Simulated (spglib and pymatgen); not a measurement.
```yaml
crystal:
  lattice:
    - [6.59282, 0.00000, 0.00000]
    - [0.00000, 6.58204, 0.00000]
    - [-0.08596, 0.00000, 6.56467]
  atoms:
    - { symbol: Mn, position: [0.00000, 0.00000, 0.00000] }
    - { symbol: Mn, position: [0.00000, 0.50000, 0.50000] }
    - { symbol: Cd, position: [0.50000, 0.00000, 0.50000] }
    - { symbol: Cd, position: [0.50000, 0.50000, 0.00000] }
    - { symbol: Se, position: [0.09177, 0.38619, 0.88862] }
    - { symbol: Se, position: [0.90823, 0.61381, 0.11138] }
    - { symbol: Se, position: [0.90823, 0.88619, 0.61138] }
    - { symbol: Se, position: [0.09177, 0.11381, 0.38862] }
    - { symbol: Se, position: [0.38097, 0.59692, 0.40032] }
    - { symbol: Se, position: [0.61903, 0.40308, 0.59968] }
    - { symbol: Se, position: [0.61903, 0.09692, 0.09968] }
    - { symbol: Se, position: [0.38097, 0.90308, 0.90032] }
```

### Question
Give the reciprocal lattice vectors (with 2π) and the volume of the Brillouin zone.

### Answer
rows in 1/Å:
```
0.9530  0.0000  0.0125
0.0000  0.9546  0.0000
0.0000  0.0000  0.9571
```

Zone volume 0.8708 Å⁻³.

### Question
Reduce the Γ-centred 5×5×5 Monkhorst–Pack mesh by symmetry and time reversal: how many points are left?

### Answer
39 of 125.

The structure is the DFT-relaxed one (GGA, GGA+U or r2SCAN) of Materials Project entry mp-1221690. Worked out with spglib and pymatgen to 0.01 Å.
